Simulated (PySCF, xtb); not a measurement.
C₄H₇FO, SMILES O[C@H]1C[C@@H](F)C1. One conformer was computed; it need not be the lowest.

Harmonic wavenumbers (cm⁻¹) from GFN2-xTB in xtb at its own minimum, in rising order: 86, 276, 343, 403, 423, 436, 603, 822, 866, 954, 987, 1019, 1055, 1072, 1098, 1157, 1180, 1203, 1218, 1224, 1242, 1268, 1313, 1345, 1439, 1452, 2875, 2947, 3020, 3030, 3036, 3044, 3549.

Task: What does PBE-D3(BJ)/def2-SVP in PySCF give at its own minimum? (Estimate from the structure and the level; the computed values follow.)

Result: 106, 267, 320, 419, 423, 462, 559, 770, 789, 892, 943, 986, 1031, 1045, 1083, 1144, 1163, 1169, 1201, 1218, 1235, 1284, 1346, 1377, 1381, 1431, 2920, 2980, 3000, 3009, 3076, 3082, 3704. Paired by order, the mean absolute difference is 33 cm⁻¹ and the zero-point energies are 65.7 and 65.5 kcal/mol.
